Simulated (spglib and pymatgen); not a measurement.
Eu4As7Ir8 in P2₁/m

Space group P2₁/m (No. 11); a = 13.1063 Å, b = 4.1146 Å, c = 13.6222 Å, α = γ = 90.00°, β = 98.49°

| atom | site | symmetry | x | y | z |
|---|---|---|---|---|---|
| Eu | 2e | m | 0.2131 | 0.2500 | 0.5654 |
| Eu | 2e | m | 0.5137 | 0.2500 | 0.7091 |
| Eu | 2e | m | 0.2855 | 0.2500 | 0.8956 |
| Eu | 2e | m | 0.1024 | 0.2500 | 0.2061 |
| As | 2e | m | 0.2566 | 0.7500 | 0.0809 |
| As | 2e | m | 0.0942 | 0.7500 | 0.4133 |
| As | 2e | m | 0.5302 | 0.2500 | 0.1272 |
| As | 2e | m | 0.8478 | 0.2500 | 0.2795 |
| As | 2e | m | 0.6092 | 0.2500 | 0.4375 |
| As | 2e | m | 0.3110 | 0.2500 | 0.3106 |
| As | 2e | m | 0.0583 | 0.2500 | 0.8999 |
| Ir | 2e | m | 0.3428 | 0.2500 | 0.1380 |
| Ir | 2e | m | 0.2776 | 0.7500 | 0.3981 |
| Ir | 2e | m | 0.9200 | 0.2500 | 0.0018 |
| Ir | 2e | m | 0.4253 | 0.2500 | 0.4713 |
| Ir | 2e | m | 0.0563 | 0.2500 | 0.7208 |
| Ir | 2e | m | 0.4466 | 0.7500 | 0.0486 |
| Ir | 2e | m | 0.6642 | 0.2500 | 0.2717 |
| Ir | 2e | m | 0.0143 | 0.7500 | 0.5733 |

Q: Expand the sites to the full conventional cell.

A: 38 atoms, in fractional coordinates:

```json
[
 {"atom": "Eu", "x": "0.2131", "y": "0.2500", "z": "0.5654"},
 {"atom": "Eu", "x": "0.7869", "y": "0.7500", "z": "0.4346"},
 {"atom": "Eu", "x": "0.4863", "y": "0.7500", "z": "0.2909"},
 {"atom": "Eu", "x": "0.5137", "y": "0.2500", "z": "0.7091"},
 {"atom": "Eu", "x": "0.2855", "y": "0.2500", "z": "0.8956"},
 {"atom": "Eu", "x": "0.7145", "y": "0.7500", "z": "0.1044"},
 {"atom": "Eu", "x": "0.1024", "y": "0.2500", "z": "0.2061"},
 {"atom": "Eu", "x": "0.8976", "y": "0.7500", "z": "0.7939"},
 {"atom": "As", "x": "0.2566", "y": "0.7500", "z": "0.0809"},
 {"atom": "As", "x": "0.7434", "y": "0.2500", "z": "0.9191"},
 {"atom": "As", "x": "0.0942", "y": "0.7500", "z": "0.4133"},
 {"atom": "As", "x": "0.9058", "y": "0.2500", "z": "0.5867"},
 {"atom": "As", "x": "0.4698", "y": "0.7500", "z": "0.8728"},
 {"atom": "As", "x": "0.5302", "y": "0.2500", "z": "0.1272"},
 {"atom": "As", "x": "0.1522", "y": "0.7500", "z": "0.7205"},
 {"atom": "As", "x": "0.8478", "y": "0.2500", "z": "0.2795"},
 {"atom": "As", "x": "0.3908", "y": "0.7500", "z": "0.5625"},
 {"atom": "As", "x": "0.6092", "y": "0.2500", "z": "0.4375"},
 {"atom": "As", "x": "0.3110", "y": "0.2500", "z": "0.3106"},
 {"atom": "As", "x": "0.6890", "y": "0.7500", "z": "0.6894"},
 {"atom": "As", "x": "0.0583", "y": "0.2500", "z": "0.8999"},
 {"atom": "As", "x": "0.9417", "y": "0.7500", "z": "0.1001"},
 {"atom": "Ir", "x": "0.3428", "y": "0.2500", "z": "0.1380"},
 {"atom": "Ir", "x": "0.6572", "y": "0.7500", "z": "0.8620"},
 {"atom": "Ir", "x": "0.2776", "y": "0.7500", "z": "0.3981"},
 {"atom": "Ir", "x": "0.7224", "y": "0.2500", "z": "0.6019"},
 {"atom": "Ir", "x": "0.0800", "y": "0.7500", "z": "0.9982"},
 {"atom": "Ir", "x": "0.9200", "y": "0.2500", "z": "0.0018"},
 {"atom": "Ir", "x": "0.4253", "y": "0.2500", "z": "0.4713"},
 {"atom": "Ir", "x": "0.5747", "y": "0.7500", "z": "0.5287"},
 {"atom": "Ir", "x": "0.0563", "y": "0.2500", "z": "0.7208"},
 {"atom": "Ir", "x": "0.9437", "y": "0.7500", "z": "0.2792"},
 {"atom": "Ir", "x": "0.4466", "y": "0.7500", "z": "0.0486"},
 {"atom": "Ir", "x": "0.5534", "y": "0.2500", "z": "0.9514"},
 {"atom": "Ir", "x": "0.3358", "y": "0.7500", "z": "0.7283"},
 {"atom": "Ir", "x": "0.6642", "y": "0.2500", "z": "0.2717"},
 {"atom": "Ir", "x": "0.0143", "y": "0.7500", "z": "0.5733"},
 {"atom": "Ir", "x": "0.9857", "y": "0.2500", "z": "0.4267"}
]
```

Coordinates from mp-1205141 of the Materials Project (computed, not measured). Worked out with spglib and pymatgen to 0.01 Å.
